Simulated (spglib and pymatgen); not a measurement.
Film: TaNiB2, Pnma (No. 62), a = 5.9975 Å, b = 3.1077 Å, c = 8.1381 Å, α = β = γ = 90.00°.

Substrate: InP, F-43m (No. 216), a = b = c = 5.9039 Å, α = β = γ = 90.00°; face (110).

**Question.** Find a small coincidence cell for low-index faces of TaNiB2 on InP (110), and its misfit.

**Answer.** One answer among several that fit: lattice matching after Zur and McGill, cells up to 250 Å², about 3 % in length and 1 % in angle, strain as put on the film; geometry alone, chemistry at the interface ignored.

| film face | film meshes | substrate meshes | area (Å²) | side 1 (Å) | side 2 (Å) | angle (°) | strain 1 (%) | strain 2 (%) |
|---|---|---|---|---|---|---|---|---|
| (100) | none | – | – | – | – | – | – | – |
| (010) | 1 | 2 | 49.3 | 5.90 | 8.35 | 90.0 | -1.6 | +2.6 |
| (001) | 4 | 3 | 73.9 | 5.90 | 12.52 | 90.0 | -1.6 | +0.8 |
| (110) | none | – | – | – | – | – | – | – |

InP: Structure: Materials Project mp-20351, relaxed with DFT.

The structure is the DFT-relaxed one (GGA, GGA+U or r2SCAN) of Materials Project entry mp-22709. By spglib and pymatgen, symprec 0.01 Å.
